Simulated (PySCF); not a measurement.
One ligand Y is varied and pulled off as a radical: Cd(OCH3)1–Y. Gas-phase values, no solvent. One relaxed conformer stands for each flexible species; it need not be the lowest. Multiplicities are imposed; where one is given, others were not computed. Strings in code marks are SMILES.

Calculation: B3LYP-D3(BJ)/def2-TZVP // r2SCAN-D4/def2-SVP in PySCF 2.14.0. All candidates: neutral, multiplicity 1. B3LYP has the VWN-RPA correlation part, as in Gaussian. 

- HOMO = -7.06 eV
- LUMO = -1.83 eV
- HOMO–LUMO gap = 5.23 eV

Identify which member has these values.
(A) [Cd(OCH3)(Cl)]
(B) [Cd(OCH3)(N(CH3)2)]
(C) [Cd(OCH3)(OH)]
(D) [Cd(OCH3)(F)]

C, [Cd(OCH3)(OH)]. The others give [Cd(OCH3)(Cl)]: -7.31 eV, -2.21 eV, 5.10 eV; [Cd(OCH3)(F)]: -7.39 eV, -2.25 eV, 5.14 eV; [Cd(OCH3)(N(CH3)2)]: -5.66 eV, -1.30 eV, 4.35 eV
